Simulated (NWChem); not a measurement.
```csv
,SMILES,formula,geometry optimised at
A,C=C[Si](F)(F)Cl,C2H3ClF2Si,PBE-D3(BJ)/def2-SVP
B,PB(OC)O,CH6BO2P,PBE0/def2-SVP
C,CC(C)[TeH],C3H8Te,PBE0/def2-SVP
D,[OH][V]([OH])([F])=[S],VH2SO2F,PBE0/def2-SVP
```

Question: Rank by dipole moment, lowest first, as NWChem gives it at PBE/def2-SVP; def2 core potentials past Kr. Flexible species stand in one conformer each, which need not be the lowest.

Answer: B (1.14 D), C (1.45 D), D (2.08 D), A (2.42 D)
